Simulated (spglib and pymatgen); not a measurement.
Space group R3c, hexagonal axes (No. 161); a = b = 7.608 Å, c = 18.267 Å, α = β = 90.00°, γ = 120.00°

```json
[
 {"atom": "Rb", "site": "6a", "symmetry": "3.", "x": "0.0000", "y": "0.0000", "z": "0.2580"},
 {"atom": "Ca", "site": "6a", "symmetry": "3.", "x": "0.0000", "y": "0.0000", "z": "0.0059"},
 {"atom": "Cl", "site": "18b", "symmetry": "1", "x": "0.2272", "y": "0.3349", "z": "0.0882"}
]
```

Question: How many optical modes are there at Γ, of which symmetry, and which show in IR and Raman spectra?

Answer: Point group 3m, 10 atoms in the primitive cell, 30 modes. Γ = 5A1 + 5A2 + 10E. Acoustic: A1 + E. IR active: 4A1 + 9E. Raman active: 4A1 + 9E. Silent: 5A2. (Labels as in phonopy's character tables, standard setting.)

Question: Can this crystal be polar, piezoelectric or chiral, and how many independent tensor components has it?

Answer: 
```
Quantity                                                                                               Value
------------------------  ----------------------------------------------------------------------------------
Point group                                                                                               3m
Centre of inversion                                                                                       no
Chiral (Sohncke) group                                                                                    no
Spontaneous polarisation                                                               allowed, components z
Dielectric tensor                                                      2 independent; non-zero ε11, ε22, ε33
Piezoelectric tensor                          4 independent; non-zero d15, d16, d21, d22, d24, d31, d32, d33
Elastic tensor            6 independent; non-zero C11, C12, C13, C14, C22, C23, C24, C33, C44, C55, C56, C66
```

(Cartesian frame: a along x, b in the xy plane; Voigt indices.)

Structure: Materials Project mp-998324, relaxed with DFT. Analysis: spglib and pymatgen, 0.01 Å.
